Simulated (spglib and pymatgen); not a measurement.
```cif
data_F28K8Nb4
_chemical_formula_sum 'K8 Nb4 F28'
_space_group_name_H-M_alt 'P21/c'
_space_group_IT_number 14
_space_group_name_Hall '-P 2ybc'
_cell_length_a 5.77449
_cell_length_b 12.66924
_cell_length_c 8.49252
_cell_angle_alpha 90.000
_cell_angle_beta 90.034
_cell_angle_gamma 90.000
loop_
_atom_site_label
_atom_site_type_symbol
_atom_site_symmetry_multiplicity
_atom_site_Wyckoff_symbol
_atom_site_fract_x
_atom_site_fract_y
_atom_site_fract_z
_atom_site_occupancy
K1 K 4 e 0.76270 0.21810 0.05490 1
K2 K 4 e 0.23820 0.06040 0.31970 1
Nb1 Nb 4 e 0.27320 0.37210 0.27960 1
F1 F 4 e 0.56850 0.42410 0.37180 1
F2 F 4 e 0.18850 0.12280 0.00320 1
F3 F 4 e 0.21050 0.52490 0.28850 1
F4 F 4 e 0.04170 0.25550 0.30190 1
F5 F 4 e 0.46590 0.24190 0.29400 1
F6 F 4 e 0.04070 0.39340 0.10850 1
F7 F 4 e 0.46940 0.39060 0.08890 1
```

Task: How many optical modes are there at Γ, of which symmetry, and which show in IR and Raman spectra?

Result: Point group 2/m, 40 atoms in the primitive cell, 120 modes. Γ = 30Ag + 30Bg + 30Au + 30Bu. Acoustic: Au + 2Bu. IR active: 29Au + 28Bu. Raman active: 30Ag + 30Bg. Silent: none. (Labels as in phonopy's character tables, standard setting.)

Structure: Materials Project mp-4758, relaxed with DFT. By spglib and pymatgen, symprec 0.01 Å.
